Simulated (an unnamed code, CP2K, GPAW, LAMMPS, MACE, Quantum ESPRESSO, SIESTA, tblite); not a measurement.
**A faulty GPAW run on amorphous 29Ga2O3-71GeO2 (mol %) (86 atoms)**

Program: GPAW 26.7.0, a calculation on a cell of 14 Ga, 17 Ge and 55 O, 16.1 Å³ an atom.

Input file run.py:

```python
import numpy as np
from ase.io import read
from gpaw import GPAW, FermiDirac, Mixer

atoms = read("structure.xyz")
atoms.calc = GPAW(
    mode="lcao",
    basis="dzp",
    h=0.18,
    xc="PBE",
    kpts={"size": (1, 1, 1), "gamma": True},
    occupations=FermiDirac(0.05),
    mixer=Mixer(0.8, 1, 1),
    maxiter=60,
    symmetry={"point_group": False},
    txt="gpaw.txt",
)
energy = atoms.get_potential_energy(force_consistent=True)
forces = atoms.get_forces()
print(f"energy {energy:.6f} eV")
print("forces (eV/A)")
for i, (a, f) in enumerate(zip(atoms, forces)):
    print(f"{i:4d} {a.symbol:2s} {f[0]:10.5f} {f[1]:10.5f} {f[2]:10.5f}")
print(f"Fermi level {atoms.calc.get_fermi_level():.4f} eV")
for k in range(len(atoms.calc.get_ibz_k_points())):
    for s in range(atoms.calc.get_number_of_spins()):
        e = atoms.calc.get_eigenvalues(kpt=k, spin=s)
        n = np.searchsorted(e, atoms.calc.get_fermi_level())
        print(f"k {k} spin {s} levels about the Fermi level:", np.round(e[max(n - 6, 0):n], 4).tolist(), "|", np.round(e[n:n + 6], 4).tolist())
```

Input file structure.xyz:

```xyz
86
Lattice="11.14215 0.00000 0.00000 0.00000 11.14215 0.00000 0.00000 0.00000 11.14215" Properties=species:S:1:pos:R:3 pbc="T T T"
Ga 9.00152 3.27925 6.39805
Ga 8.91405 10.57212 9.69222
Ga 9.95640 6.59638 2.27734
Ga 10.73156 2.37729 8.82659
Ga 5.10990 2.27333 2.52849
Ga 0.76079 10.75251 9.60074
Ga 10.23473 1.29873 0.95600
Ga 10.48721 10.25067 3.63468
Ga 5.33631 0.85204 8.84130
Ga 9.96788 7.04340 5.56851
[... 72 atom lines left out ...]
O 3.24883 2.44191 2.43200
O 2.64559 3.70332 8.03906
O 9.31216 10.66839 7.62680
O 8.09076 4.35045 11.03340
```

Started as:

```bash
$ OMP_NUM_THREADS=1 python run.py > output.txt
```

Output:

```text
gpaw.KohnShamConvergenceError
```

gpaw.txt:

```text
Input parameters:
  mode=LCAO(),
  basis={'default': 'dzp'},
  h=0.18,
  kpts=MonkhorstPack(size=(1, 1, 1), gamma=True),
  maxiter=60,
  mixer=Pulay(name='pulay', nmaxold=1, beta=0.8, weight=1, sigma=0.015, g_ss=None),
  occupations=Occupations(name='fermi-dirac', width=0.05, fixmagmom=False),
  symmetry=Symmetry(point_group=False),
  xc=XC(name='PBE')
Unit cell  # Å
| periodic |         x |         y |         z |   lengths |    angles |
|----------|-----------|-----------|-----------|-----------|-----------|
|      yes | 11.142150 |  0.000000 |  0.000000 | 11.142150 | 90.000000 |
|      yes |  0.000000 | 11.142150 |  0.000000 | 11.142150 | 90.000000 |
|      yes |  0.000000 |  0.000000 | 11.142150 | 11.142150 | 90.000000 |
Number of symmetries: 1
Symmetry operations  # r_c * U_cc + t_c -> r_c
|   | kind |            matrix            |
|---|------|------------------------------|
| 0 |  E   |  1, 0, 0,  0, 1, 0,  0, 0, 1 |
BZ-sampling:
  Number of BZ points: 1
  Number of IBZ points: 1
  Monkhorst-Pack size: [1, 1, 1]
  Monkhorst-Pack shift: [0, 0, 0]
K-points  # in reciprocal-cell coordinates
|   |                                coordinates |     weight |
|---|--------------------------------------------|------------|
| 0 | (  0.00000000,   0.00000000,   0.00000000) | 1.00000000 |
basis functions: 1118
Spin-components: 1 (collinear spins)
Bands:           268
Projectors:      430
Spin-degeneracy: 2
Datatype:        <class 'float'>
Parallelization:
  kpt:    1
  domain: 1
  band:   1
Density:
  Valence electrons: 440.0
  Components: 1
  Grid points: [60 60 60]
  Charge: 0.0  # |e|
Potential:
  Grid points: [60 60 60]
species:
  Ga:
    name:    Gallium
    Z:       31.0
    valence: 3
    core:    28
    LCAO basis set for Ga:
      Name: dzp
      Number of radial functions: 5
      Number of spherical harmonics: 13
        l=0, rc=7.2656 Bohr: 4s-sz confined orbital
        l=1, rc=10.3438 Bohr: 4p-sz confined orbital
        l=0, rc=4.1406 Bohr: 4s-dz split-valence wave
        l=1, rc=6.0938 Bohr: 4p-dz split-valence wave
        l=2, rc=10.3438 Bohr: d-type Gaussian polarization
      Number of RI-basis functions 0
  Ge:
    name:    Germanium
    Z:       32.0
    valence: 4
    core:    28
    LCAO basis set for Ge:
      Name: dzp
      Number of radial functions: 5
      Number of spherical harmonics: 13
        l=0, rc=6.6406 Bohr: 4s-sz confined orbital
        l=1, rc=8.9688 Bohr: 4p-sz confined orbital
        l=0, rc=3.7500 Bohr: 4s-dz split-valence wave
        l=1, rc=5.3281 Bohr: 4p-dz split-valence wave
        l=2, rc=8.9688 Bohr: d-type Gaussian polarization
      Number of RI-basis functions 0
  O:
    name:    Oxygen
    Z:       8.0
    valence: 6
    core:    2
    LCAO basis set for O:
      Name: dzp
      Number of radial functions: 5
      Number of spherical harmonics: 13
        l=0, rc=4.3438 Bohr: 2s-sz confined orbital
        l=1, rc=5.3906 Bohr: 2p-sz confined orbital
        l=0, rc=2.2969 Bohr: 2s-dz split-valence wave
        l=1, rc=2.8906 Bohr: 2p-dz split-valence wave
        l=2, rc=5.3906 Bohr: d-type Gaussian polarization
      Number of RI-basis functions 0
Reference energy: -1823292.121461  # eV
eigensolver:
density mixing:
  Pulay-Mixer
  Linear mixing parameters: 0.8
  No metric
occupation numbers:
  Fermi-Dirac:
    width: 0.0500  # eV
FastPoissonSolver using
    Stencil: 6*3+1=19 point O(h^6) finite-difference Laplacian
xc functional:
  name: PBE with 2 nearest neighbor stencil
interpolation: tri-quintic # 5. degree polynomial
Initialization done in: 8.964 s
convergence criteria:
- Maximum [total energy] change in last 3 cyles: 0.0005 eV / valence electron
- Maximum integral of absolute [dens]ity change: 0.0001 electrons / valence electron
- Maximum integral of absolute [eigenst]ate change: 4e-08 eV^2 / valence electron
maximum number of iterations: 60
SCF iterations
|iter     |      energy | eigst |  dens |
|---------|-------------|-------|-------|
|iter:   1| -544.403646 |      c|       |
|iter:   2| -594.027068 |      c| -0.73 |
|iter:   3| -833.364555 |      c| -0.65 |
|iter:   4|-2884.565646 |      c| -0.51 |
|iter:   5|-44267.030250 |      c| -0.18 |
|iter:   6|-123417.077953 |      c| +0.19 |
[...]
|iter:  59|-100918.384248 |      c| +0.22 |
|iter:  60|-102123.304960 |      c| +0.22 |
timing:  # [seconds]
```

Wall time 8.8 min (1 thread of Arm Neoverse V2, shared host); peak memory 1.4 GiB.

Banners, paths, timers and routine set-up lines are dropped from the logs unmarked, and long logs keep their key lines alone; longer cuts are marked.

**Question.** What is wrong with this input?

Mixing far too strong: mixing weight 0.8.

The run ended unconverged.

[Also dropped from logs without a mark: logging warnings of Python, and SIESTA's first energy breakdown and zero terms.]

[Logs are printed without paths, hosts, clocks, repeated set-up lines and the standing remarks that a program may print on its own settings, such as how far it seeks lower states.]

[Hosts, paths, dates, database ids (printed as entryN), source tags and the programs' standing remarks are cut or masked in the printed files.]

[This study's Quantum ESPRESSO runs used version 7.5.]
